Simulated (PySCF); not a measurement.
Gas-phase reaction: Ge(CH3)4 + 2 H ⇌ CH3GeH3 + C3H8

Computed with PySCF and rigid-rotor harmonic-oscillator thermochemistry at 1 bar. † marks an energy on the PBE0/def2-TZVP geometry and frequencies; other levels use their own. MP2 and CCSD(T) freeze the core. Open shells (unrestricted): H (multiplicity 2); the rest are closed-shell singlets. B3LYP is the form with VWN-RPA correlation. Ge: all electrons, no relativistic terms. MP2 isn't extrapolated to the basis-set limit; its ΔH°(298 K) is -370.7 kJ in def2-SVP and -347.2 kJ in def2-TZVPP. CCSD(T) isn't extrapolated to the basis-set limit. The harmonic model lacks anharmonicity and excited electronic states, which grow with temperature; levels with a mode under 35 cm⁻¹ are left out. Internal rotation in Ge(CH3)4, CH3GeH3, C3H8 is treated as a harmonic vibration of one conformer, which makes the entropy rough.

```csv
level,"ΔE electronic, kJ","ΔH°(298 K), kJ","ΔS°(298 K), J/K","ΔG°(600 K), kJ"
B3LYP/def2-TZVP†,-447,-415,-70,-368
BLYP/def2-TZVP†,-442,-410,-70,-363
CCSD(T)/def2-SVP†,-438,-406,-70,-359
M06-2X/def2-TZVP†,-405,-373,-70,-326
MP2/def2-TZVPP†,-379,-347,-70,-300
PBE/def2-TZVP†,-415,-384,-70,-336
PBE0/def2-SVP†,-427,-396,-70,-348
PBE0/def2-TZVP,-417,-385,-70,-338
r2SCAN/def2-TZVP†,-418,-386,-70,-339
```
ΔH° is lowest at B3LYP/def2-TZVP† and highest at MP2/def2-TZVPP†. No reference value is set beside these.
